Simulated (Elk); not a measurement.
Elk 10.2.4 runs on several systems. Levels: (1) DFT, PBE, spin-polarised, all-electron FP-LAPW, Elk's shipped species files; (2) DFT, PBE, all-electron FP-LAPW, Elk's shipped species files. Common settings: task = ground state, xctype = 20, maxscl = 100, mixtype = 3 (default), mixsdb = 5 (default), broydpm = [0.4, 0.15] (default), rgkmax = 7 (default), empty states an atom (nempty) = 4 (default), epspot (Hartree) = 1e-06 (default), epsengy (Hartree) = 0.0001 (default).

One run each, counts alone.

| no. | system | kind | level | spinpol | reducebf | swidth | ngridk | cell edges (Å) | k-points after symmetry | largest matrix size | valence states | layout | self-consistent loops |
|---|---|---|---|---|---|---|---|---|---|---|---|---|---|
| 1 | a generated cell (prototype structure at a guessed volume, not a measured phase) of NiI2 (space group R3m), 3 atoms, spin-polarised from a ferromagnetic start | compound, bulk, spin-polarised | (1) | true | 0.5 | 0.004 Hartree | 8×8×8 | 7.1×7.1×7.1 | 120 | 229 | 74 | 4 threads, 1 BLAS thread | 26 |
| 2 | a generated cell (prototype structure at a guessed volume, not a measured phase) of SiOs2 (space group P4/nmm) (Os4Si2), 6 atoms | compound, bulk | (2) | not set | not set | 0.001 Hartree | 5×5×3 | 4.0×4.0×6.1 | 12 | 441 | 88 | 4 threads, 1 BLAS thread | 18 |
| 3 | a generated cell (prototype structure at a guessed volume, not a measured phase) of LiRe (space group P1 as run), 2 atoms | metal, bulk | (2) | not set | not set | 0.004 Hartree | 7×7×7 | 3.2×3.2×3.2 | 343 | 145 | 24 | 4 threads, 1 BLAS thread | 18 |
| 4 | a generated cell (prototype structure at a guessed volume, not a measured phase) of Ce3Ir (space group Pm-3m), 4 atoms, spin-polarised from a ferromagnetic start | metal, bulk, spin-polarised | (1) | true | 0.5 | 0.004 Hartree | 6×6×6 | 4.7×4.7×4.7 | 20 | 287 | 98 | 4 threads, 1 BLAS thread | 35 |
| 5 | a generated cell (prototype structure at a guessed volume, not a measured phase) of GdAgO2 (space group R-3m), 4 atoms, spin-polarised from a ferromagnetic start | compound, bulk, spin-polarised | (1) | true | 0.5 | 0.004 Hartree | 8×8×8 | 6.2×6.2×6.2 | 65 | 307 | 82 | 4 threads, 1 BLAS thread | 21 |
| 6 | a generated cell (prototype structure at a guessed volume, not a measured phase) of NbSi2 (space group I4/mmm), 3 atoms | compound, bulk | (2) | not set | not set | 0.001 Hartree | 7×7×7 | 4.6×4.6×4.6 | 40 | 166 | 23 | 4 threads, 1 BLAS thread | 16 |
| 7 | a generated cell (prototype structure at a guessed volume, not a measured phase) of TaOs (space group P1 as run), 4 atoms | metal, bulk | (2) | not set | not set | 0.004 Hartree | 6×6×6 | 4.4×4.4×4.4 | 216 | 287 | 73 | 4 threads, 1 BLAS thread | 19 |
| 8 | a generated cell (prototype structure at a guessed volume, not a measured phase) of Nd (space group P6_3/mmc), 2 atoms, spin-polarised from a ferromagnetic start | metal, bulk, spin-polarised | (1) | true | 0.5 | 0.004 Hartree | 12×12×4 | 3.7×3.7×5.9 | 57 | 189 | 44 | 4 threads, 1 BLAS thread | 29 |
| 9 | a generated cell (prototype structure at a guessed volume, not a measured phase) of EuF2 (space group P4_2/mnm) (Eu2F4), 6 atoms, spin-polarised from a ferromagnetic start | compound, bulk, spin-polarised | (1) | true | 0.5 | 0.004 Hartree | 4×4×6 | 5.5×5.5×3.6 | 24 | 578 | 110 | 4 threads, 1 BLAS thread | 22 |
| 10 | a generated cell (prototype structure at a guessed volume, not a measured phase) of SiAu2 (space group P1 as run) (Au4Si2), 6 atoms | compound, bulk | (2) | not set | not set | 0.001 Hartree | 4×4×4 | 4.2×4.2×6.4 | 64 | 464 | 90 | 4 threads, 1 BLAS thread | 20 |

Changes, each made alone in every run:
A. mixsdb: 5 (default) → 2

Question: For which of these systems does each change cut the self-consistent loops by over a quarter (and by three or more), and for which does it raise them so?

Answer: 
- A helps for no system and costs for 1, 2, 4, 8; within the bar: 3, 5, 6, 7, 9, 10. Ratios by kind (compound, bulk, spin-polarised: 1.0 to 1.3; compound, bulk: 1.0 to 1.3).

```tsv
no.	before	A (ratio)
1	26	33 (1.3)
2	18	23 (1.3)
3	18	18 (1.0)
4	35	47 (1.3)
5	21	22 (1.0)
6	16	16 (1.0)
7	19	22 (1.2)
8	29	38 (1.3)
9	22	22 (1.0)
10	20	24 (1.2)
```

Pairs with a ratio agree in their result (bars such as 2.0 meV/atom in energy, 0.050 μB in site moment sizes).
